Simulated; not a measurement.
# AgS (built on the sites of a database entry of CuO): phonons and vibrational spectra

How does AgS (built on the sites of a database entry of CuO) vibrate, and is this structure a minimum?

Method: DFT PBEsol, scalar-relativistic, plane waves, PAW.

The structure was built from a prototype and need not be the compound's stable phase.

## Step 1: The starting structure

It takes space group Fm-3m (No. 225, cubic). Conventional cell: a = 4.819 Å, b = 4.819 Å, c = 4.819 Å, α = 90.00°, β = 90.00°, γ = 90.00°. Nearest to Ag lie 6 S at 2.41 Å. Nearest to S lie 6 Ag at 2.41 Å. Farther neighbours and most contacts between anions are not listed.

## Step 2: Coarse relaxation

A rough relaxation comes first, because large forces or stress need no tight tolerances yet.

Contents of input.yaml:

```yaml
crystal:
  lattice:
    - [0.0, 2.40937, 2.40937]
    - [2.40937, 0.0, 2.40937]
    - [2.40937, 2.40937, 0.0]
  atoms:
    - { symbol: Ag, position: [0.0, 0.0, 0.0] }
    - { symbol: S, position: [0.5, 0.5, 0.5] }
kpoints:
  mp_grid: { grid: [8, 8, 8] }
hamiltonian:
  xc: pbesol
scf:
  occupations: { method: gaussian, width: 0.1 }
output:
  forces: true
  stress: true
  eigenvalues: true
relax:
  adjacent_minimum: "off"
  f_tol: 0.05
  max_steps: 80
  cell: { stress_tol: 0.5 }
```

Run with:

```console
> dft run input.yaml --threads 4 --pin off --max-ram 7168MiB --backend cpu --events-out ev --progress --plain --runs-dir out
```

Numbers of over 12 decimals in the logs are rounded to 6 here.

What it wrote:

```text
The last accepted step is kept in <dir> (removed where the run ends without a failure and the disk answers)
Engine: dft, aarch64-unknown-linux-gnu
Pseudopotentials: kind: paw
Pseudopotential: Ag, paw, valence charge 19, recommended cutoff 420 eV (normal), Ag.paw
Pseudopotential: S, paw, valence charge 6, recommended cutoff 420 eV (normal), S.paw
Functional definition: PBEsol
  exchange = pbesol_x
[...]
--- Relaxed structure (4 steps of the walk, 4 accepted, 1 SCFs on fresh bases) ---
  F+E_penalty+E_count = -8407.11229187 eV   max|allowed force component| = 2.958e-30 eV/Å   (the final SCF, on the basis selected at the relaxed cell)
  cell:  # Å, volume = 34.7157 Å³
    - [0, 2.589198, 2.589198]
    - [2.589198, 0, 2.589198]
    - [2.589198, 2.589198, 0]
  atoms:
    - { symbol: Ag, position: [0, 0, 0] }
    - { symbol: S, position: [0.5, 0.5, 0.5] }
[key lines of the parts left out:]
SCF converged after 5 iterations
Free energy (F): -8407.112292 eV
Fermi energy:    12.076722 eV
P = ⅓ Tr σ = -0.0404 GPa (-0.404 kbar)
```

Elapsed: 1.8 s, on 4 threads of Arm Neoverse V1, shared host; peak memory 0.3 GiB.

This run has no spin polarisation although its electron count is odd.

The steps of the relaxation:

| step | energy less that of the first step (eV) | largest force component (eV/Å) | pressure (GPa) | volume (Å³) |
| --- | --- | --- | --- | --- |
| 1 | 0.0000 | 0.0000 | 38.14 | 27.97 |
| 2 | -0.5817 | 0.0000 | 8.99 | 32.27 |
| 3 | -0.6378 | 0.0000 | 2.59 | 33.87 |
| 4 | -0.6438 | 0.0000 | -0.18 | 34.72 |
| 5* | -0.6461 | 0.0000 | -0.04 | 34.72 |

Relaxation steps marked * repeat the geometry before them on a plane-wave basis chosen anew for their cell, so energy and pressure can jump there.

The run keeps the 48 symmetry operations that it works with, so distortions that break them were not tested.

| conventional cell, symmetrised | before | after | change |
| --- | --- | --- | --- |
| a (Å) | 4.819 | 5.178 | +7.5 % |
| b (Å) | 4.819 | 5.178 | +7.5 % |
| c (Å) | 4.819 | 5.178 | +7.5 % |
| volume (Å³/atom) | 13.99 | 17.36 | +24.1 % |

The relaxed structure:

```
Ag S
1.0
     0.00000    2.58920    2.58920
     2.58920    0.00000    2.58920
     2.58920    2.58920    0.00000
Ag S
1 1
Direct
  0.00000 0.00000 0.00000
  0.50000 0.50000 0.50000
```

This step gave:

- pressure: -0.04036 GPa
- volume per atom: 17.36 Å³
- gap on the k-mesh: 0 eV

In this step the volume went from 13.99 to 17.36 Å³/atom.

## Step 3: Relaxation

The cell and atoms are relaxed, since residual forces and stress would shift the frequencies.

input.yaml, the sections that differ from step 2:

```yaml
crystal:
  lattice:
    - [0.0, 2.5891976805, 2.5891976805]
    - [2.5891976805, 0.0, 2.5891976805]
    - [2.5891976805, 2.5891976805, 0.0]
  atoms:
    - { symbol: Ag, position: [0.0, 0.0, 0.0] }
    - { symbol: S, position: [0.5, 0.5, 0.5] }
kpoints:
  mp_grid: { grid: [12, 12, 12] }
relax:
  adjacent_minimum: "off"
  f_tol: 0.005
  max_steps: 80
  cell: { stress_tol: 0.05 }
# hamiltonian, scf, output: as in step 2
```

What it wrote:

```text
[...]
Crystal: 2 atoms, lattice volume = 34.716 Å³
Basis set: ecut = 420 eV, 645 PW (Γ), exchange–correlation on 50×50×50 points (8 copies of the dense FFT grid, shifted against one another)
Bands: 17, of which v1, the nominal top of the filled ones, is band 13 counted from 1 (12 counted from 0)
Symmetry: 48 space group operations
[...]
k-points: 72 of 1728
[...]
k-point 71: bands = [... 9 lower, 8.7789, 9.0578, 9.0578, 9.9880, 17.1012, 20.0345, 20.1716, 20.1716]
--- Relaxed structure (2 steps of the walk, 2 accepted, 1 SCFs on fresh bases) ---
[...]
cell:  # Å, volume = 34.7596 Å³
    - [0, 2.590290, 2.590290]
    - [2.590290, 0, 2.590290]
    - [2.590290, 2.590290, 0]
  atoms:
    - { symbol: Ag, position: [0, 0, 0] }
    - { symbol: S, position: [0.5, 0.5, 0.5] }
[key lines of the parts left out:]
SCF converged after 4 iterations
Free energy (F): -8407.115342 eV
Fermi energy:    11.881886 eV
P = ⅓ Tr σ = -0.0080 GPa (-0.080 kbar)
```

Elapsed: 2 s, on 4 threads; peak memory 0.35 GiB; 7 s of CPU time.

Little changed from the start: no atom moved by 0.005 Å and no cell edge by 0.1 %.

This step gave:

| Property | Result |
| --- | --- |
| pressure | -0.008012 GPa |
| volume per atom | 17.38 Å³ |

In this step the volume went from 17.36 to 17.38 Å³/atom.

## Step 4: Relaxing to small forces for the phonons

Phonons need a cell at rest on their own settings, so the relaxation is repeated with tight tolerances on forces and stress on the k mesh and occupations of the first response run.

Contents of input.yaml:

```yaml
crystal:
  lattice:
    - [0.0, 2.5902898605, 2.5902898605]
    - [2.5902898605, 0.0, 2.5902898605]
    - [2.5902898605, 2.5902898605, 0.0]
  atoms:
    - { symbol: Ag, position: [0.0, 0.0, 0.0] }
    - { symbol: S, position: [0.5, 0.5, 0.5] }
kpoints:
  mp_grid: { grid: [12, 12, 12] }
hamiltonian:
  xc: pbesol
scf:
  occupations: { method: methfessel_paxton, width: 0.15 }
output:
  forces: true
  stress: true
  eigenvalues: true
  write_density: true
  write_potential: true
  elf: true
  volumetric_format: npy
relax:
  adjacent_minimum: "off"
  f_tol: 0.001
  max_steps: 60
  cell: { stress_tol: 0.01 }
```

What it wrote:

```text
[...]
Crystal: 2 atoms, lattice volume = 34.760 Å³
Basis set: ecut = 420 eV, 645 PW (Γ), exchange–correlation on 50×50×50 points (8 copies of the dense FFT grid, shifted against one another)
Bands: 17, of which v1, the nominal top of the filled ones, is band 13 counted from 1 (12 counted from 0)
Symmetry: 48 space group operations
[...]
k-points: 72 of 1728
[...]
k-point 71: bands = [... 9 lower, 8.7831, 9.0613, 9.0613, 9.9916, 17.1061, 20.0391, 20.1758, 20.1758]
--- Relaxed structure (2 steps of the walk, 2 accepted, 1 SCFs on fresh bases) ---
[...]
cell:  # Å, volume = 34.7521 Å³
    - [0, 2.590103, 2.590103]
    - [2.590103, 0, 2.590103]
    - [2.590103, 2.590103, 0]
  atoms:
    - { symbol: Ag, position: [0, 0, 0] }
    - { symbol: S, position: [0.5, 0.5, 0.5] }
[key lines of the parts left out:]
SCF converged after 5 iterations
Free energy (F): -8407.111887 eV
Fermi energy:    11.883673 eV
P = ⅓ Tr σ = 0.0020 GPa (0.020 kbar)
```

The job ended after 2.2 s (4 threads; peak memory 0.35 GiB; 7.4 s of CPU time).

Little changed from the start: no atom moved by 0.005 Å and no cell edge by 0.1 %.

Numbers from this step:

* pressure: 0.002011 GPa

Valence density in the ac plane of the conventional cell at fractional y = 0.000, with atoms of Ag and S within 0.2 Å of it. It is the smooth field of the valence electrons, not physical close to the nuclei.

Ten steps, logarithmic in the rise over the least value, from '0' (0 e/Å³) to '9' (18 e/Å³), each cell a mean:
```
98412333331369
75211333321146
32100122210013
21000112100011
32101245310123
33212588631233
13323799852233
33313699841233
33211467521133
22100133210012
21000112100011
53101233210124
86312333321258
98522331332379
```
Columns run along a (5.2 Å), rows up along c (5.2 Å), edges of the conventional cell, whose origin can differ from the input's. Atoms in or near the plane, at fractional coordinates: Ag at (0.00, 0.00), Ag at (0.50, 0.50), S at (0.50, 0.00), S at (0.00, 0.50).

Electrostatic potential energy in the ac plane of the conventional cell at fractional y = 0.000, with atoms of Ag and S within 0.2 Å of it. With pseudopotentials it is smooth inside the atoms' cores, unlike the true potential.

Values in eV, 14 rows by 14 columns, each cell a mean:
```
-28 -22  -4  10   7 -15 -25 -22 -24  -1  11   4 -15 -27
-17  -9   5  13  12   1 -15 -19  -7   8  13  10  -3 -15
  2   7  12  15  14  12   7   6  10  13  15  14  10   4
 10  12  14  15  15  13  10  10  12  14  15  15  13  11
 -3   4  12  14  12   5  -4  -7   1  10  14  13   8  -1
-25 -17   4  12   7  -9 -22 -24 -16   1  12  10  -7 -24
-17 -25  -3  10   2 -17 -28 -29 -24  -7  10   6 -19 -22
-22 -24  -1  11   4 -15 -27 -28 -22  -4  10   7 -15 -25
-19  -7   8  13  10  -3 -15 -17  -9   5  13  12   1 -15
  6  10  13  15  14  10   4   2   7  12  15  14  12   7
 10  12  14  15  15  13  11  10  12  14  15  15  13  10
 -7   1  10  14  13   8  -1  -3   4  12  14  12   5  -4
-24 -16   1  12  10  -7 -24 -25 -17   4  12   7  -9 -22
-29 -24  -7  10   6 -19 -22 -17 -25  -3  10   2 -17 -28
```
Columns run along a (5.2 Å; values clipped at the 3rd and 97th percentile), rows up along c (5.2 Å), edges of the conventional cell, whose origin can differ from the input's. Atoms in or near the plane, at fractional coordinates: Ag at (0.00, 0.00), Ag at (0.50, 0.50), S at (0.50, 0.00), S at (0.00, 0.50).

ELF in the ac plane of the conventional cell at fractional y = 0.000, with atoms of Ag and S within 0.2 Å of it. It is the smooth field of the valence electrons, not physical close to the nuclei.

Ten even steps from '_' (0.10) to '@' (0.81), each cell a mean:
```
%%**--::##@@==::%%@@==..++%%
++==....**@@@@@@@@%%::..--++
::..____::**##%%##==____....
==--..____..::::..______::==
@@@@**..__..----::..__==%%@@
##@@@@--..==**##++::..##@@%%
__##@@==::++%%@@##--::%%@@::
::%%@@==..++%%%%**--::##@@==
@@@@%%::..--++++==....**@@@@
%%##==____....::..____::**##
::..______::====--..____..::
--::..__==%%@@@@@@**..__..--
##++::..##@@%%##@@@@--..==**
@@##--::%%@@::__##@@==::++%%
```
Columns run along a (5.2 Å), rows up along c (5.2 Å), edges of the conventional cell, whose origin can differ from the input's. Atoms in or near the plane, at fractional coordinates: Ag at (0.00, 0.00), Ag at (0.50, 0.50), S at (0.50, 0.00), S at (0.00, 0.50).

The forces vanish by symmetry and the pressure is 0.002 GPa, within the tolerances set. The cell now holds 17.38 Å³/atom.

## Step 5: Linear response at the zone centre

The zone centre comes first: it holds the modes that light can see, as far as symmetry allows. No field response is asked, since the mesh shows no gap.

input.yaml, the sections that differ from step 4:

```yaml
crystal:
  lattice:
    - [0.0, 2.5901033185, 2.5901033185]
    - [2.5901033185, 0.0, 2.5901033185]
    - [2.5901033185, 2.5901033185, 0.0]
  atoms:
    - { symbol: Ag, position: [0.0, 0.0, 0.0] }
    - { symbol: S, position: [0.5, 0.5, 0.5] }
output:
  eigenvalues: true
phonons:
  method: dfpt
# kpoints, hamiltonian, scf: as in step 4
# relax: removed
```

What it wrote:

```text
[...]
Crystal: 2 atoms, lattice volume = 34.752 Å³
Basis set: ecut = 420 eV, 645 PW (Γ), exchange–correlation on 50×50×50 points (8 copies of the dense FFT grid, shifted against one another)
Bands: 17, of which v1, the nominal top of the filled ones, is band 13 counted from 1 (12 counted from 0)
Symmetry: 48 space group operations
k-points: 163 of 1728 (irreducible under 8 space group operations, time reversal used)
[...]
SCF iter   1: F=—  HF=-8407.117477 eV  |F-HF|=—  |Δ(HF+E_count)|=         —  Δρ=6.83e-3  dr2=1.65e-2  ethr=1.77e-3  ⟨swp⟩=5.0  Hψ=13376  notcnv=0
[...]
SCF iter   9: F=-8407.111887 eV  HF=-8407.111887 eV  |F-HF|=0.00e0  |Δ(HF+E_count)|=  1.82e-12  S|Δr|=    0.00e0  Δρ=5.85e-8  dr2=9.35e-13  ethr=1.00e-12  ⟨swp⟩=5.3  Hψ=10637  notcnv=0
SCF 1 converged in 9 iterations: F = -8407.111887 eV  dr2 = 9.35e-13
[...]
DFPT response loops at Γ: preconditioner auto → Kerker (q_TF=auto, 2.583 Å⁻¹) (partly filled bands, converged f_vac=0.000); β = 1.00, the filter's whole step (`scf.mixing.beta` (0.50) is not read by the response loops under this deck's `scf.mixing.preconditioner`; to damp them name `kerker` or `kerker_dos`, under which they read `scf.mixing.beta`, and type it under 1.00, their step now; both keys bind the ground state too); Broyden in place of MSR1
SCF converged after 9 iterations
[...]
Free energy (F): -8407.111887 eV
[...]
Internal energy: -8407.109668 eV  (E = F + TS)
E sigma→0 (E₀):  -8407.111332 eV
Entropy (-TS):   -0.002219 eV (-1.110 meV/atom)
Fermi energy:    11.883673 eV
Step filling:    the computed levels leave a gap of 0.0000 eV = 0.0 smearing widths at the electron count; against every level under it full and every level over it empty, smearing changes F+E_penalty+E_count by -0.546 meV and its σ→0 estimate by +8.45e-3 meV
[...]
--- Band table (eV; the first three rows and the last of 163) ---
  k-point 0: bands = [... 9 lower, 7.6247, 10.7905, 10.7905, 10.7905, 14.5586, 22.0906, 22.0906, 22.0906]
  k-point 1: bands = [... 9 lower, 7.6566, 10.3817, 10.9718, 10.9718, 15.0497, 21.2814, 22.0288, 22.0288]
  k-point 2: bands = [... 9 lower, 7.7559, 9.6608, 11.4234, 11.4234, 15.9994, 20.2721, 21.5433, 21.5433]
  k-point 162: bands = [... 9 lower, 8.7831, 9.0613, 9.0613, 9.9916, 17.1061, 20.0391, 20.1758, 20.1758]
--- Phonons (Γ-DFPT): 2 representative perturbations + reference, on 163 of 1728 k-points (Σ response iterations 6) ---
  k mesh reduced under 8 symmetry operations, with k and −k counted as one. Each operation leaves every solved perturbation unchanged. A smaller set is not used because it would not reduce the number of displacements times k-points to solve
  ASR residual: 4.515e-5 → 0.000e0 eV/Å²; symmetrization residual: 5.042e-6 eV/Å²
  ASR residual per site (eV/Å²): 4.52e-5 1.06e-5
  Γ frequencies (cm⁻¹): 0.00 0.00 0.00 237.51 237.51 237.51
  non-analytic LO–TO correction: not included (Born effective charges unavailable; polar crystals: no LO–TO splitting at Γ)
```

It took 7.8 s on 4 threads; peak memory 0.55 GiB.

Reading the cycles: dr2 is the Hartree energy of the density residual (eV), the measure of convergence; HF is the Harris–Foulkes estimate of the energy, which meets the free energy F at convergence.

Numbers from this step:

* sum-rule residual before enforcement: 4.52e-5 eV/Å²
* point group: m-3m
* highest optical mode at the zone centre (no LO-TO term): 237.5 cm⁻¹
* lowest optical zone-centre mode: 237.5 cm⁻¹

Patterns of degenerate modes are one choice out of their space. Modes at Γ, with each element's share of the kinetic energy:

| mode | frequency (cm⁻¹) | symmetry | Ag % | S % |
| --- | --- | --- | --- | --- |
| 1 | 0.0 | acoustic | 77 | 23 |
| 2 | 0.0 | acoustic | 77 | 23 |
| 3 | 0.0 | acoustic | 77 | 23 |
| 4 | 237.5 | T1u | 23 | 77 |
| 5 | 237.5 | T1u | 23 | 77 |
| 6 | 237.5 | T1u | 23 | 77 |

Displacements in mode 5 (237.5 cm⁻¹), the largest set to 1:
```
Ag1 -0.30  0.00  0.00
S2   1.00  0.00  0.00
```

Before it was imposed, the acoustic sum rule was missed by 4.5e-5 eV/Å². Small misses are needed for a sound result but don't prove that mesh and cutoff are converged. The lowest optical mode is real, 238 cm⁻¹.

[end of part 1 of 2]

[Logs are printed without paths, hosts, clocks, repeated set-up lines and the standing remarks that a program may print on its own settings, such as how far it seeks lower states.]

[Hosts, paths, dates, database ids (printed as entryN), source tags and the programs' standing remarks are cut or masked in the printed files.]
